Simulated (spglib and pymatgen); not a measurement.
Space group F-43m (No. 216); a = 10.5114 Å, b = 10.5114 Å, c = 10.5114 Å, α = 90.00°, β = 90.00°, γ = 90.00°

```tsv
atom	site	symmetry	x	y	z
Nb	16e	.3m	0.8528	0.8528	0.8528
Ga	4c	-43m	0.2500	0.2500	0.2500
Se	16e	.3m	0.1161	0.1161	0.1161
Se	16e	.3m	0.6155	0.6155	0.6155
```

What layers does a cut along (110) meet, and what is the surface unit cell?

Surface mesh 7.433 Å × 10.511 Å, angle 90.0°, area 78.13 Å². The stacking repeats (up to a lateral shift) every 3.716 Å. Layers (atoms within 0.1 Å grouped), per mesh:

| layer | height (Å) | atoms | gap to next (Å) |
|---|---|---|---|
| 1 | 0.00 | Nb | 0.19 |
| 2 | 0.19 | Se2 | 0.27 |
| 3 | 0.47 | Se2 | 0.19 |
| 4 | 0.66 | Nb | 1.53 |
| 5 | 2.19 | Nb2 Ga Se4 | 1.53 |

Coordinates from mp-15208 of the Materials Project (computed, not measured). By spglib and pymatgen, symprec 0.01 Å.
